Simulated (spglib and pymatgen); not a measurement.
# MgPd₃ in Pm-3m

Space group Pm-3m (No. 221); a = 3.936 Å, b = 3.936 Å, c = 3.936 Å, α = 90.00°, β = 90.00°, γ = 90.00°

```json
[
 {"atom": "Mg", "site": "1a", "symmetry": "m-3m", "x": "0.0000", "y": "0.0000", "z": "0.0000"},
 {"atom": "Pd", "site": "3c", "symmetry": "4/mm.m", "x": "0.0000", "y": "0.5000", "z": "0.5000"}
]
```

**Question.** List all atoms of the conventional cell.

**Answer.** 4 atoms, in fractional coordinates:

| atom | x | y | z |
|---|---|---|---|
| Mg | 0.0000 | 0.0000 | 0.0000 |
| Pd | 0.0000 | 0.5000 | 0.5000 |
| Pd | 0.5000 | 0.0000 | 0.5000 |
| Pd | 0.5000 | 0.5000 | 0.0000 |

Coordinates from mp-7753 of the Materials Project (computed, not measured). Analysis: spglib and pymatgen, 0.01 Å.
